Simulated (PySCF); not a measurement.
Gas-phase reaction: 2 As₂ ⇌ As₄

Method: PySCF energies plus ideal-gas RRHO corrections (1 bar). † marks an energy on the PBE0/def2-TZVP geometry and frequencies. MP2 and CCSD(T) freeze the core. All species are closed-shell singlets. As: all electrons, no relativistic terms. MP2 isn't extrapolated to the basis-set limit; its ΔH°(298 K) is -189.5 kJ in def2-SVP and -271.8 kJ in def2-TZVPP. CCSD(T) isn't extrapolated to the basis-set limit; its ΔH°(298 K) is -157.4 kJ in def2-SVP and -231.4 kJ in def2-TZVPP. The harmonic model lacks anharmonicity and excited electronic states, which grow with temperature; levels with a mode under 35 cm⁻¹ are left out.

```
level               ΔE electronic, kJ  ΔH°(298 K), kJ  ΔS°(298 K), J/K  ΔG°(800 K), kJ
------------------  -----------------  --------------  ---------------  --------------
CCSD(T)/def2-SVP†                -160            -157             -156             -35
HF/def2-TZVP†                    -197            -194             -156             -71
MP2/def2-SVP†                    -192            -189             -156             -67
PBE/def2-TZVP†                   -273            -270             -156            -148
ωB97M-V/def2-TZVP†               -267            -265             -156            -142
```
ΔH° is lowest at PBE/def2-TZVP† and highest at CCSD(T)/def2-SVP†. No reference value is set beside these.
